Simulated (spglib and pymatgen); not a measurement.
```
Sr2FeO3
1.0
   -1.77953     1.95833     6.44101
    1.77953    -1.95833     6.44101
    1.77953     1.95833    -6.44101
Sr Fe O
2 1 3
Direct
  0.64861   0.64861   0.00000
  0.35139   0.35139   0.00000
  0.00000   0.00000   0.00000
  0.50000   0.00000   0.50000
  0.84381   0.84381   0.00000
  0.15619   0.15619   0.00000
```

Question: Give the reciprocal lattice vectors (with 2π) and the volume of the Brillouin zone.

Answer: rows in 1/Å:
```
0.0000  1.6042  0.4877
1.7654  0.0000  0.4877
1.7654  1.6042  0.0000
```

Zone volume 2.763 Å⁻³.

Question: How many irreducible k-points remain of a Γ-centred 16×16×16 mesh, with time reversal?

Answer: 621 of 4096.

The structure is the DFT-relaxed one (GGA, GGA+U or r2SCAN) of Materials Project entry mp-1071505. (spglib and pymatgen; tolerance 0.01 Å.)
